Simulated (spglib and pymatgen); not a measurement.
DyGe2Ir in Immm

Space group Immm (No. 71); a = 4.2542 Å, b = 8.8326 Å, c = 16.0515 Å, α = β = γ = 90.00°

```
atom  site  symmetry       x       y       z
----  ----  --------  ------  ------  ------
Dy      4g       m2m  0.0000  0.2617  0.0000
Dy      4j       mm2  0.0000  0.5000  0.2055
Ge      4j       mm2  0.5000  0.0000  0.0772
Ge      4i       mm2  0.0000  0.0000  0.4233
Ge      8l       m..  0.0000  0.1533  0.2012
Ir      8l       m..  0.0000  0.2514  0.3547
```

### Question
Expand the sites to the full conventional cell.

### Answer
32 atoms, in fractional coordinates:

| atom | x | y | z |
|---|---|---|---|
| Dy | 0.0000 | 0.2617 | 0.0000 |
| Dy | 0.0000 | 0.7383 | 0.0000 |
| Dy | 0.5000 | 0.2383 | 0.5000 |
| Dy | 0.5000 | 0.7617 | 0.5000 |
| Dy | 0.0000 | 0.5000 | 0.2055 |
| Dy | 0.0000 | 0.5000 | 0.7945 |
| Dy | 0.5000 | 0.0000 | 0.2945 |
| Dy | 0.5000 | 0.0000 | 0.7055 |
| Ge | 0.0000 | 0.5000 | 0.4228 |
| Ge | 0.0000 | 0.5000 | 0.5772 |
| Ge | 0.5000 | 0.0000 | 0.0772 |
| Ge | 0.5000 | 0.0000 | 0.9228 |
| Ge | 0.0000 | 0.0000 | 0.4233 |
| Ge | 0.0000 | 0.0000 | 0.5767 |
| Ge | 0.5000 | 0.5000 | 0.0767 |
| Ge | 0.5000 | 0.5000 | 0.9233 |
| Ge | 0.0000 | 0.1533 | 0.2012 |
| Ge | 0.0000 | 0.1533 | 0.7988 |
| Ge | 0.0000 | 0.8467 | 0.2012 |
| Ge | 0.0000 | 0.8467 | 0.7988 |
| Ge | 0.5000 | 0.3467 | 0.2988 |
| Ge | 0.5000 | 0.3467 | 0.7012 |
| Ge | 0.5000 | 0.6533 | 0.2988 |
| Ge | 0.5000 | 0.6533 | 0.7012 |
| Ir | 0.0000 | 0.2514 | 0.3547 |
| Ir | 0.0000 | 0.2514 | 0.6453 |
| Ir | 0.0000 | 0.7486 | 0.3547 |
| Ir | 0.0000 | 0.7486 | 0.6453 |
| Ir | 0.5000 | 0.2486 | 0.1453 |
| Ir | 0.5000 | 0.2486 | 0.8547 |
| Ir | 0.5000 | 0.7514 | 0.1453 |
| Ir | 0.5000 | 0.7514 | 0.8547 |

Structure: Materials Project mp-1188410, relaxed with DFT. Analysis: spglib and pymatgen, 0.01 Å.
